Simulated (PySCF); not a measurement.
Gas-phase reaction: BHCl2 + H2 ⇌ BH + 2 HCl

Computed with PySCF and rigid-rotor harmonic-oscillator thermochemistry at 1 bar. † marks an energy on the PBE0/def2-TZVP geometry and frequencies. MP2 and CCSD(T) freeze the core. All species are closed-shell singlets. MP2 isn't extrapolated to the basis-set limit. CCSD(T) isn't extrapolated to the basis-set limit.

CCSD(T)/def2-TZVPP† gives ΔH°(298 K) = 494 kJ.

Problem. What do HF/def2-TZVP†, MP2/def2-TZVPP†, ωB97M-V/def2-TZVP† give?

Solution. HF/def2-TZVP†: 466 kJ; MP2/def2-TZVPP†: 537 kJ; ωB97M-V/def2-TZVP†: 525 kJ. For scale, ΔH°(298 K) is 494 kJ at this level, 525 kJ at ωB97M-V/def2-TZVP†, and runs from 466 to 597 kJ over the 20 levels computed.
